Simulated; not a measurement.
Quick settings and what they miss: Mg7Sb (P1, 8 atoms in the cell)

Self-consistent single point.

```yaml
crystal:
  lattice:
    - [6.32833, 0.00000, 0.00000]
    - [-3.16417, 5.48050, 0.00000]
    - [0.00000, 0.00000, 5.31983]
  atoms:
    - { symbol: Mg, position: [0.50113, 0.00013, 0.49029] }
    - { symbol: Mg, position: [0.51137, 0.49291, 0.49706] }
    - { symbol: Mg, position: [0.97405, 0.47670, 0.51221] }
    - { symbol: Mg, position: [0.18050, 0.84664, 0.00565] }
    - { symbol: Mg, position: [0.68472, 0.85367, 0.98446] }
    - { symbol: Mg, position: [0.16030, 0.33138, 0.01380] }
    - { symbol: Mg, position: [0.64962, 0.32014, 0.99604] }
    - { symbol: Sb, position: [0.00498, 0.01175, 0.50050] }
```

Computed with PBEsol, harder PAW files (source: dft) made with PBE (plane waves).

Base settings: basis.ecutwfc = 620 eV; kpoints.mp_grid.grid = 4 4 4; hamiltonian.xc = pbesol; hamiltonian.pseudopotentials = {kind: paw, source: dft}; scf.occupations.method = gaussian; scf.occupations.width = 0.05 eV.

Tight run (finer mesh or higher cutoff; not a proven limit): basis.ecutwfc: 620 eV → 870 eV; kpoints.mp_grid.grid: 4 4 4 → 6 6 6; scf.convergence.dr2_threshold: default (1e-07 eV) → 1e-09 eV. It gave Fermi level (on the code's own zero) 6.90 eV; pressure -0.51 GPa; largest force (vector length) 0.508 eV/Å.

Quick runs, as changes from the base:
- A: the base itself
- B: basis.ecutwfc: 620 eV → 310 eV; hamiltonian.xc: pbesol → lda; scf.convergence.dr2_threshold: default (1e-07 eV) → 0.001 eV [LDA (PW92)]
- C: basis.ecutwfc: 620 eV → 495 eV; kpoints.mp_grid.grid: 4 4 4 → 6 6 6; hamiltonian.xc: pbesol → lda; scf.occupations.method: gaussian → methfessel_paxton; scf.occupations.width: 0.05 eV → 0.136 eV; kpoints.mp_grid.shift: default → 0.5 0.5 0.5 [LDA (PW92)]
- D: basis.ecutwfc: 620 eV → 370 eV; kpoints.mp_grid.grid: 4 4 4 → 3 3 3; scf.convergence.dr2_threshold: default (1e-07 eV) → 0.001 eV
- E: basis.ecutwfc: 620 eV → 435 eV

Dashes: energy of B, C, another energy zero; time of B, D, E, under 30 s.

† marks runs with another functional, U, potentials or spin treatment: their distance from the tight run is not a convergence error alone.

The count of work is k-points × plane waves × bands × iterations; it is no time. Core times come from one kind of shared machine and are given to one figure; runs under 30 s give none.

Pressures in the table are the program's without its Pulay estimate, at a fixed set of plane waves; the tight run's value above holds the estimate.

The starting cell comes from a database of computed structures (which also holds hypothetical and non-ambient phases and stackings), without a prior relaxation at this level. Its atoms were displaced at random from the sites of space group no. 187.

```
run  energy less tight (meV/atom)  pressure less tight (GPa)  largest miss in a force vector (eV/Å)  count of work / tight  core time / tight (rough)
---  ----------------------------  -------------------------  -------------------------------------  ---------------------  -------------------------
A                            25.1                       0.04                                  0.200                   0.17                        0.2
B†                              –                    -155.91                                  0.178                  0.041                          –
C†                              –                      -2.90                                  0.130                   0.37                        0.4
D                           686.7                     -35.16                                  0.082                  0.020                          –
E                           131.8                      -6.61                                  0.200                   0.10                          –
```

Among the runs at the tight run's level, the energy misses run from 25.1 to 686.7 meV/atom.

Left out of this page: 1 run of the series outside the window shown, repeating another row's setting, or not comparable.

Keys are those of the program.
